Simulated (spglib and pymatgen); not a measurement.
ZrSnRh structure problem

Space group P-62m (No. 189); a = 7.346 Å, b = 7.346 Å, c = 3.672 Å, α = 90.00°, β = 90.00°, γ = 120.00°

```json
[
 {"atom": "Zr", "site": "3g", "symmetry": "m2m", "x": "0.3976", "y": "0.3976", "z": "0.5000"},
 {"atom": "Sn", "site": "3f", "symmetry": "m2m", "x": "0.0000", "y": "0.2671", "z": "0.0000"},
 {"atom": "Rh", "site": "2c", "symmetry": "-6..", "x": "0.3333", "y": "0.6667", "z": "0.0000"},
 {"atom": "Rh", "site": "1b", "symmetry": "-62m", "x": "0.0000", "y": "0.0000", "z": "0.5000"}
]
```

Task: Compute the powder pattern for Co Kα radiation (λ = 1.79026 Å).

Result: Simulated powder pattern, Co Kα, λ = 1.79026 Å (kinematic, ideal powder, no thermal factors, no anomalous dispersion; the 30 strongest lines at most, above 1 %, up to 2θ = 90°):

| 2θ (°) | d (Å) | I/Imax (%) | hkl |
|---|---|---|---|
| 16.18 | 6.362 | 2.4 | (1 0 -1 0) |
| 28.21 | 3.673 | 3.4 | (1 1 -2 0) |
| 28.22 | 3.672 | 5.4 | (0001) |
| 32.69 | 3.181 | 3.1 | (1 0 -1 1)+(2 0 -2 0) |
| 40.32 | 2.597 | 82 | (1 1 -2 1) |
| 43.71 | 2.404 | 100 | (2 0 -2 1)+(2 1 -3 0) |
| 49.93 | 2.121 | 45 | (3 0 -3 0) |
| 52.84 | 2.012 | 31 | (2 1 -3 1) |
| 58.34 | 1.836 | 4.3 | (3 0 -3 1)+(2 2 -4 0) |
| 58.35 | 1.836 | 19 | (0002) |
| 60.97 | 1.764 | 6.2 | (3 1 -4 0) |
| 66.04 | 1.643 | 4.6 | (2 2 -4 1) |
| 68.50 | 1.590 | 6.7 | (3 1 -4 1)+(4 0 -4 0) |
| 75.66 | 1.460 | 5.8 | (3 2 -5 0)+(4 0 -4 1) |
| 75.67 | 1.459 | 14 | (2 1 -3 2) |
| 80.30 | 1.388 | 4.4 | (4 1 -5 0) |
| 80.31 | 1.388 | 23 | (3 0 -3 2) |
| 82.59 | 1.356 | 29 | (3 2 -5 1) |
| 87.15 | 1.299 | 3.9 | (4 1 -5 1) |
| 87.16 | 1.298 | 1.2 | (2 2 -4 2) |
| 89.42 | 1.272 | 1.6 | (5 0 -5 0) |
| 89.43 | 1.272 | 4.7 | (3 1 -4 2) |

The structure is the DFT-relaxed one (GGA, GGA+U or r2SCAN) of Materials Project entry mp-1080815. By spglib and pymatgen, symprec 0.01 Å.
